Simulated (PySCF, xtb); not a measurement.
C4H6N2, SMILES C(=N\C)(/C#N)C.

GFN2-xTB (xtb 6.7.1) at its own geometry gives an orbital gap of 2.61 eV and a dipole moment of 4.83 D.

The structure is a stationary point at PBE0-D3(BJ)/def2-SVP. A frequency run showed that this geometry is not a minimum. The structure was generated by enumeration; whether it is a known compound was not checked.

Q: What does PBE/def2-TZVP (PySCF) give? (An estimate is asked for; the answer gives what the named calculation found.)

A: gap 3.65 eV (levels -6.46 and -2.81 eV), dipole 4.98 D.
